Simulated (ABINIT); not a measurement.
# MgSiTe3 (Pm-3m): zone-centre phonons, part 2 of 3

Which modes does MgSiTe3 (Pm-3m) have at the zone centre?

ABINIT 10.8.3; DFT LDA, scalar-relativistic, plane waves, HGH norm-conserving pseudopotentials.

So far. Step 5 (Relaxation): The volume changes by +0.1 % in this run and stands +110.7 % from the first cell. The relaxed cell has a = 5.216 Å (conventional setting).

The structure was built from a prototype and need not be the compound's stable phase.

### Step 7. Linear response at Γ

At q = 0 one unit cell holds all displacements. The response is solved for single atoms along the cell's directions, and symmetry skips those that follow from others. The crystal is treated as a metal, which screens a static field, so no field response is asked.

The input, dfpt_gamma.abi:

```

# common to the responses
getwfk_filepath "gso_WFK"
kptopt 2
nqpt 1
qpt 0.0 0.0 0.0
asr 0
chneut 0

# displacements
rfphon 1
rfatpol 1 5
rfdir 1 1 1
tolvrs 1.0d-10
prtwf 0

# basis, mesh and filling
ecut 30.0
ixc 7
ngkpt 4 4 4
nshiftk 1
shiftk 0.0 0.0 0.0
istwfk *1
occopt 7
tsmear 0.01
nband 19
nstep 100
diemac 1000000.0
prtebands 0
prtgsr 0

# cell and atoms
acell 3*1.0 Angstrom
rprim 
    5.216162184 0.0 0.0
    0.0 5.216162184 0.0
    0.0 0.0 5.216162184
ntypat 3
znucl 12 14 52
natom 5
typat 1 2 3 3 3
xred 
    0.5 0.5 0.5
    0.0 0.0 0.0
    0.0 0.5 0.0
    0.0 0.0 0.5
    0.5 0.0 0.0
pp_dirpath "./pseudo"
pseudos "Mg.hgh, Si.hgh, Te.hgh"
```

Launch:

```console
$ OMP_NUM_THREADS=1 mpirun -n 4 abinit dfpt_gamma.abi > dfpt_gamma.log
```

Numbers of over 12 decimals in the logs are rounded to 6 here.

dfpt_gamma.abo, the main output file:

```text
[banners, grids, parts of the stress and lines that vanish by symmetry left out]
- input  file    -> dfpt_gamma.abi
- output file    -> dfpt_gamma.abo
- root for input  files -> dfpt_gammai
- root for output files -> dfpt_gammao

 Symmetries : space group Pm -3 m (#221); Bravais cP (primitive cubic)
================================================================================
 Values of the parameters that define the memory need of the present run (RF).
     intxc =       0      iscf =       7    lmnmax =       6     lnmax =       6
     mgfft =      50  mpssoang =       3    mqgrid =    3001     natom =       5
  nloc_mem =       1    nspden =       1   nspinor =       1    nsppol =       1
      nsym =      48    n1xccc =       0    ntypat =       3    occopt =       7
   xclevel =       1
-    mband =          19        mffmem =           1         mkmem =           9
-   mkqmem =           9        mk1mem =           9           mpw =        7568
      nfft =      125000          nkpt =          36
- my_mband =          19
================================================================================
================================================================================

--------------------------------------------------------------------------------
------------- Echo of variables that govern the present computation ------------
--------------------------------------------------------------------------------
-
- outvars: echo of selected default values
-   iomode0 =  0 , fftalg0 =312 , wfoptalg0 =  0
-
- outvars: echo of global parameters not present in the input file
-  max_nthreads =    1
-
 -outvars: echo values of preprocessed input variables
 [... echo left out ...]
================================================================================

 chkinp: Checking input parameters for consistency.

[...]
== DATASET  1 ==================================================================
-   mpi_nproc: 4, omp_nthreads: 1 (-1 if OMP is not activated)

--- !DatasetInfo
iteration_state: {dtset: 1, }
dimensions: {natom: 5, nkpt: 36, mband: 19, nsppol: 1, nspinor: 1, nspden: 1, mpw: 7568, }
cutoff_energies: {ecut:  30.0, pawecutdg:  -1.0, }
electrons: {nelect:   2.40000000E+01, charge:   0.00000000E+00, occopt:   7.00000000E+00, tsmear:   1.00000000E-02, }
meta: {optdriver: 1, rfphon: 1, }
...

 mkfilename: getwfk from: gso_WFK

 Exchange-correlation functional for the present dataset will be:
  LDA: Perdew-Wang 92 LSD fit to Ceperley-Alder data - ixc=7
 Citation for XC functional:
  J.P.Perdew and Y.Wang, PRB 45, 13244 (1992)

 Real(R)+Recip(G) space primitive vectors, cartesian coordinates (Bohr,Bohr^-1):
 R(1)=  9.8571180  0.0000000  0.0000000  G(1)=  0.1014495  0.0000000  0.0000000
 R(2)=  0.0000000  9.8571180  0.0000000  G(2)=  0.0000000  0.1014495  0.0000000
 R(3)=  0.0000000  0.0000000  9.8571180  G(3)=  0.0000000  0.0000000  0.1014495
 Unit cell volume ucvol=  9.5774493E+02 bohr^3
 Angles (23,13,12)=  9.00000000E+01  9.00000000E+01  9.00000000E+01 degrees
 setup1 : take into account q-point for computing boxcut.

 getcut: wavevector=  0.0000  0.0000  0.0000  ngfft=  50  50  50
         ecut(hartree)=     30.000   => boxcut(ratio)=   2.05728

--- Pseudopotential description ------------------------------------------------
- pspini: atom type   1  psp file is ./pseudo/Mg.hgh

- pspini: atom type   2  psp file is ./pseudo/Si.hgh

- pspini: atom type   3  psp file is ./pseudo/Te.hgh

   2.62995685E+03                                ecore*ucvol(ha*bohr**3)
--------------------------------------------------------------------------------

 ==>  initialize data related to q vector <==

 The list of irreducible perturbations for this q vector is:
    1)    idir= 1    ipert=   1
    2)    idir= 1    ipert=   2
    3)    idir= 1    ipert=   3
    4)    idir= 2    ipert=   3

[...]
The perturbation idir=   2  ipert=   1 is
 symmetric of a previously calculated perturbation.
 So, its SCF calculation is not needed.

 The perturbation idir=   3  ipert=   1 is
 symmetric of a previously calculated perturbation.
 So, its SCF calculation is not needed.

 The perturbation idir=   2  ipert=   2 is
 symmetric of a previously calculated perturbation.
 So, its SCF calculation is not needed.

 The perturbation idir=   3  ipert=   2 is
 symmetric of a previously calculated perturbation.
 So, its SCF calculation is not needed.

[...]
The perturbation idir=   2  ipert=   5 is
 symmetric of a previously calculated perturbation.
 So, its SCF calculation is not needed.

 The perturbation idir=   3  ipert=   5 is
 symmetric of a previously calculated perturbation.
 So, its SCF calculation is not needed.

--------------------------------------------------------------------------------
 Perturbation wavevector (in red.coord.)   0.000000  0.000000  0.000000
 Perturbation : displacement of atom   1   along direction   1
 Found     8 symmetries that leave the perturbation invariant.

[...]
dfpt_looppert : total number of electrons, from k and k+q
  fully or partially occupied states are    2.400000E+01 and    2.400000E+01.
 Initialisation of the first-order wave-functions :
  ireadwf=   0

--- !BeginCycle
iteration_state: {dtset: 1, }
solver: {iscf: 7, nstep: 100, nline: 4, wfoptalg: 0, }
tolerances: {tolvrs: 1.00E-10, }
...

     iter   2DEtotal(Ha)        deltaE(Ha) residm    vres2
-ETOT  1   5.302688     -6.334E+00 9.230E-01 3.436E+04
 ETOT  2  -1.028396     -6.331E+00 5.548E-03 7.565E+02
 ETOT  3  -1.181090     -1.527E-01 3.496E-03 8.639E+01
 ETOT  4  -1.197613     -1.652E-02 1.051E-03 6.991E-01
 ETOT  5  -1.197800     -1.871E-04 4.972E-05 1.268E-02
[...]
At SCF step   11       vres2   =  1.06E-11 < tolvrs=  1.00E-10 =>converged.
[...]
Mean square residual over all n,k,spin=   51.420E-14; max=  80.790E-12

 Thirteen components of 2nd-order total energy (hartree) are
 1,2,3: 0th-order hamiltonian combined with 1st-order wavefunctions
     kin0=   1.34699646E+01 eigvalue=  -1.25822811E-01  local=  -8.71527013E+00
 4,5,6: 1st-order hamiltonian combined with 1st and 0th-order wfs
 loc psp =   1.31986427E+00  Hartree=   2.95556562E+00     xc=  -1.44015727E+00
 note that "loc psp" includes a xc core correction that could be resolved
 7,8,9: eventually, occupation + non-local contributions
    edocc=   1.29445615E+00     enl0=   5.39597964E+00   enl1=  -2.69892957E+01
 1-9 gives the relaxation energy (to be shifted if some occ is /=2.0)
   erelax=  -1.28347157E+01
 10,11,12 Non-relaxation  contributions : frozen-wavefunctions and Ewald
 fr.local=  -2.29162450E+01 fr.nonlo=   1.58553221E+01  Ewald=   1.86978354E+01
 13,14 Frozen wf xc core corrections (1) and (2)
 frxc 1  =   0.00000000E+00  frxc 2 =   0.00000000E+00
 Resulting in :
 2DEtotal=   -0.1197803114E+01 Ha. Also 2DEtotal=   -0.325938831712E+02 eV
    (2DErelax=   -1.2834715654E+01 Ha. 2DEnonrelax=    1.1636912540E+01 Ha)
    (  non-var. 2DEtotal :   -1.1978031902E+00 Ha)

[...]
Perturbation wavevector (in red.coord.)   0.000000  0.000000  0.000000
 Perturbation : displacement of atom   2   along direction   1
 Found     8 symmetries that leave the perturbation invariant.

[...]
dfpt_looppert : total number of electrons, from k and k+q
  fully or partially occupied states are    2.400000E+01 and    2.400000E+01.
 Initialisation of the first-order wave-functions :
  ireadwf=   0

--- !BeginCycle
iteration_state: {dtset: 1, }
solver: {iscf: 7, nstep: 100, nline: 4, wfoptalg: 0, }
tolerances: {tolvrs: 1.00E-10, }
...

     iter   2DEtotal(Ha)        deltaE(Ha) residm    vres2
-ETOT  1   151.32208527119     -7.869E+00 1.608E+00 6.372E+05
[...]
At SCF step   12       vres2   =  9.33E-12 < tolvrs=  1.00E-10 =>converged.
[...]
Mean square residual over all n,k,spin=   68.628E-13; max=  20.416E-10

 Thirteen components of 2nd-order total energy (hartree) are
 1,2,3: 0th-order hamiltonian combined with 1st-order wavefunctions
     kin0=   1.70397571E+02 eigvalue=   6.77066354E+00  local=  -1.63593765E+02
 4,5,6: 1st-order hamiltonian combined with 1st and 0th-order wfs
 loc psp =   5.02381715E+01  Hartree=   4.55084218E+01     xc=  -1.45879287E+01
 note that "loc psp" includes a xc core correction that could be resolved
 7,8,9: eventually, occupation + non-local contributions
    edocc=   1.16995228E+01     enl0=   1.01711380E+02   enl1=  -3.66049902E+02
 1-9 gives the relaxation energy (to be shifted if some occ is /=2.0)
   erelax=  -1.57905865E+02
 10,11,12 Non-relaxation  contributions : frozen-wavefunctions and Ewald
 fr.local=  -7.00684879E+01 fr.nonlo=   1.95263521E+02  Ewald=   3.39960644E+01
 13,14 Frozen wf xc core corrections (1) and (2)
 frxc 1  =   0.00000000E+00  frxc 2 =   0.00000000E+00
 Resulting in :
 2DEtotal=    0.1285231985E+01 Ha. Also 2DEtotal=    0.349729439667E+02 eV
    (2DErelax=   -1.5790586549E+02 Ha. 2DEnonrelax=    1.5919109747E+02 Ha)
    (  non-var. 2DEtotal :    1.2852321522E+00 Ha)

[...]
Perturbation wavevector (in red.coord.)   0.000000  0.000000  0.000000
 Perturbation : displacement of atom   3   along direction   1
 Found     4 symmetries that leave the perturbation invariant.

[...]
dfpt_looppert : total number of electrons, from k and k+q
  fully or partially occupied states are    2.400000E+01 and    2.400000E+01.
 Initialisation of the first-order wave-functions :
  ireadwf=   0

--- !BeginCycle
iteration_state: {dtset: 1, }
solver: {iscf: 7, nstep: 100, nline: 4, wfoptalg: 0, }
tolerances: {tolvrs: 1.00E-10, }
...

     iter   2DEtotal(Ha)        deltaE(Ha) residm    vres2
-ETOT  1   200.45683386055     -1.622E+02 1.664E+01 9.553E+05
[...]
At SCF step   12       vres2   =  2.24E-11 < tolvrs=  1.00E-10 =>converged.
[...]
Mean square residual over all n,k,spin=   17.990E-12; max=  61.156E-10

 Thirteen components of 2nd-order total energy (hartree) are
 1,2,3: 0th-order hamiltonian combined with 1st-order wavefunctions
     kin0=   3.00470242E+02 eigvalue=   9.31277094E+00  local=  -7.03255011E+01
 4,5,6: 1st-order hamiltonian combined with 1st and 0th-order wfs
 loc psp =  -4.44725980E+02  Hartree=   8.92861043E+01     xc=  -3.46541942E+01
 note that "loc psp" includes a xc core correction that could be resolved
 7,8,9: eventually, occupation + non-local contributions
    edocc=   1.75250715E+01     enl0=   5.30779853E+01   enl1=  -2.84658976E+02
 1-9 gives the relaxation energy (to be shifted if some occ is /=2.0)
   erelax=  -3.64692478E+02
 10,11,12 Non-relaxation  contributions : frozen-wavefunctions and Ewald
 fr.local=   2.20546648E+02 fr.nonlo=   1.43351294E+02  Ewald=  -1.27906796E+00
 13,14 Frozen wf xc core corrections (1) and (2)
 frxc 1  =   0.00000000E+00  frxc 2 =   0.00000000E+00
 Resulting in :
 2DEtotal=   -0.2073603937E+01 Ha. Also 2DEtotal=   -0.564256376538E+02 eV
    (2DErelax=   -3.6469247793E+02 Ha. 2DEnonrelax=    3.6261887400E+02 Ha)
    (  non-var. 2DEtotal :   -2.0736041773E+00 Ha)

[...]
Perturbation wavevector (in red.coord.)   0.000000  0.000000  0.000000
 Perturbation : displacement of atom   3   along direction   2
 Found     8 symmetries that leave the perturbation invariant.

--------------------------------------------------------------------------------

--------------------------------------------------------------------------------

 dfpt_looppert : total number of electrons, from k and k+q
  fully or partially occupied states are    2.400000E+01 and    2.400000E+01.
 Initialisation of the first-order wave-functions :
  ireadwf=   0

--- !BeginCycle
iteration_state: {dtset: 1, }
solver: {iscf: 7, nstep: 100, nline: 4, wfoptalg: 0, }
tolerances: {tolvrs: 1.00E-10, }
...

     iter   2DEtotal(Ha)        deltaE(Ha) residm    vres2
-ETOT  1   303.09908368802     -6.856E+01 4.041E+00 1.297E+06
[...]
ETOT 11   7.332884      5.684E-13 5.344E-09 7.276E-10
 ETOT 12   7.332884      8.413E-12 1.465E-09 2.815E-11

 At SCF step   12       vres2   =  2.82E-11 < tolvrs=  1.00E-10 =>converged.
[...]
Mean square residual over all n,k,spin=   52.822E-13; max=  14.652E-10

 Thirteen components of 2nd-order total energy (hartree) are
 1,2,3: 0th-order hamiltonian combined with 1st-order wavefunctions
     kin0=   2.90205844E+02 eigvalue=   1.16247254E+01  local=  -7.14441711E+01
 4,5,6: 1st-order hamiltonian combined with 1st and 0th-order wfs
 loc psp =  -4.46963540E+02  Hartree=   9.37029284E+01     xc=  -3.29348733E+01
 note that "loc psp" includes a xc core correction that could be resolved
 7,8,9: eventually, occupation + non-local contributions
    edocc=   2.42832163E+01     enl0=   4.88900154E+01   enl1=  -2.81691831E+02
 1-9 gives the relaxation energy (to be shifted if some occ is /=2.0)
   erelax=  -3.64327686E+02
 10,11,12 Non-relaxation  contributions : frozen-wavefunctions and Ewald
 fr.local=   9.31986192E+01 fr.nonlo=   1.38219754E+02  Ewald=   1.40242197E+02
 13,14 Frozen wf xc core corrections (1) and (2)
 frxc 1  =   0.00000000E+00  frxc 2 =   0.00000000E+00
 Resulting in :
 2DEtotal=    0.7332883520E+01 Ha. Also 2DEtotal=    0.199537925746E+03 eV
    (2DErelax=   -3.6432768595E+02 Ha. 2DEnonrelax=    3.7166056947E+02 Ha)
    (  non-var. 2DEtotal :    7.3328838295E+00 Ha)

[...]
---- first-order wavefunction calculations are completed ----

 ==> Compute Derivative Database <==

 [... matrices left out ...]
  Phonon wavevector (reduced coordinates) :  0.00000  0.00000  0.00000
 Phonon energies in Hartree :
  -5.838756E-04 -5.838756E-04 -5.838756E-04 -3.993268E-04 -3.993268E-04
  -3.993268E-04 -3.446013E-04 -3.446013E-04 -3.446013E-04 -5.897884E-06
  -5.897883E-06 -5.897882E-06  8.603707E-04  8.603707E-04  8.603707E-04
 Phonon frequencies in cm-1    :
- -1.281459E+02 -1.281459E+02 -1.281459E+02 -8.764210E+01 -8.764210E+01
- -8.764210E+01 -7.563124E+01 -7.563124E+01 -7.563124E+01 -1.294436E+00
- -1.294436E+00 -1.294436E+00  1.888295E+02  1.888295E+02  1.888295E+02

== END DATASET(S) ==============================================================
================================================================================

 -outvars: echo values of variables after computation
            acell      1.8897261259E+00  1.8897261259E+00  1.8897261259E+00 Bohr
           etotal      7.3328835195E+00
            fcart      0.0000000000E+00  0.0000000000E+00  0.0000000000E+00
           strten      0.0000000000E+00  0.0000000000E+00  0.0000000000E+00
================================================================================
```

Elapsed: 2 min, on 4 MPI ranks of Arm Neoverse V1, shared host.

This step gave:

* largest acoustic frequency at the zone centre before the sum rule: -1.29 cm⁻¹
* highest optical zone-centre mode (no LO-TO term): 188.8 cm⁻¹
* lowest optical zone-centre mode: -128.2 cm⁻¹

The acoustic modes at Γ come out as far as 1.3 cm⁻¹ from zero, where they should vanish, a small numerical error. The lowest optical mode is imaginary, 128i cm⁻¹, an instability at this level and on this k mesh.

(Part 2 of 3 ends here.)

[Host names and launcher messages were left out of these logs when they were recorded.]

[Logs are printed without paths, hosts, clocks, repeated set-up lines and the standing remarks that a program may print on its own settings, such as how far it seeks lower states.]

[Hosts, paths, dates, database ids (printed as entryN), source tags and the programs' standing remarks are cut or masked in the printed files.]
